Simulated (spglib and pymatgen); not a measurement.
# PrSnIr: one structure

Space group P-62m (No. 189); a = b = 7.475 Å, c = 4.213 Å, α = β = 90.00°, γ = 120.00°

```
atom  site  symmetry       x       y       z
----  ----  --------  ------  ------  ------
Pr      3f       m2m  0.0000  0.5870  0.0000
Sn      3g       m2m  0.7513  0.7513  0.5000
Ir      2d      -6..  0.3333  0.6667  0.5000
Ir      1a      -62m  0.0000  0.0000  0.0000
```

Problem. List the spots of the zero-order Laue zone for the beam along [1 -1 0].

Solution. one of each Friedel pair, out to 0.93 1/Å (kinematic intensities, thin crystal, no double diffraction; above 0.5 % of the strongest):

| hkl | g (1/Å) | d (Å) | I (%) |
|---|---|---|---|
| 110 | 0.268 | 3.737 | 2.4 |
| 111 | 0.358 | 2.796 | 32 |
| 1 1 -1 | 0.358 | 2.796 | 32 |
| 002 | 0.475 | 2.107 | 100 |
| 220 | 0.535 | 1.869 | 8.8 |
| 112 | 0.545 | 1.835 | 1.4 |
| 1 1 -2 | 0.545 | 1.835 | 1.4 |
| 221 | 0.585 | 1.708 | 0.7 |
| 2 2 -1 | 0.585 | 1.708 | 0.7 |
| 222 | 0.715 | 1.398 | 5.1 |
| 2 2 -2 | 0.715 | 1.398 | 5.1 |
| 113 | 0.761 | 1.315 | 7.8 |
| 1 1 -3 | 0.761 | 1.315 | 7.8 |
| 330 | 0.803 | 1.246 | 7.0 |
| 332 | 0.933 | 1.072 | 4.9 |
| 3 3 -2 | 0.933 | 1.072 | 4.9 |

Coordinates from mp-1205817 of the Materials Project (computed, not measured). By spglib and pymatgen, symprec 0.01 Å.
